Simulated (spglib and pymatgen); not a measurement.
# ErSeI in Pmmn

Space group Pmmn, origin choice 1 (No. 59); a = 4.1808 Å, b = 5.5757 Å, c = 9.5780 Å, α = β = γ = 90.00°

```
atom  site  symmetry       x       y       z
----  ----  --------  ------  ------  ------
Er      2b       mm2  0.0000  0.5000  0.1169
Se      2a       mm2  0.0000  0.0000  0.0830
I       2a       mm2  0.0000  0.0000  0.6571
```

Task: How many optical modes are there at Γ, of which symmetry, and which show in IR and Raman spectra?

Result: Point group mmm, 6 atoms in the primitive cell, 18 modes. Γ = 3Ag + 3B2g + 3B3g + 3B1u + 3B2u + 3B3u. Acoustic: B1u + B2u + B3u. IR active: 2B1u + 2B2u + 2B3u. Raman active: 3Ag + 3B2g + 3B3g. Silent: none. (Labels as in phonopy's character tables, standard setting.)

The structure is the DFT-relaxed one (GGA, GGA+U or r2SCAN) of Materials Project entry mp-28458. Analysis: spglib and pymatgen, 0.01 Å.
